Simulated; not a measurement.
Space group P6₂22 (No. 180); a = b = 3.8032 Å, c = 8.7330 Å, α = β = 90.00°, γ = 120.00°

```json
[
 {"atom": "Zn", "site": "3d", "symmetry": "222", "x": "0.5000", "y": "0.0000", "z": "0.5000"},
 {"atom": "S", "site": "3c", "symmetry": "222", "x": "0.5000", "y": "0.0000", "z": "0.0000"}
]
```

Question: Generate every atomic position in the conventional cell.

Answer: 6 atoms, in fractional coordinates:

```csv
atom,x,y,z
Zn,0.0000,0.5000,0.1667
Zn,0.5000,0.0000,0.5000
Zn,0.5000,0.5000,0.8333
S,0.0000,0.5000,0.6667
S,0.5000,0.0000,0.0000
S,0.5000,0.5000,0.3333
```

The structure was relaxed: PBE, not spin-polarised, no dispersion term. The cell is a decorated prototype, which may or may not be a known phase. Worked out with spglib and pymatgen to 0.01 Å.
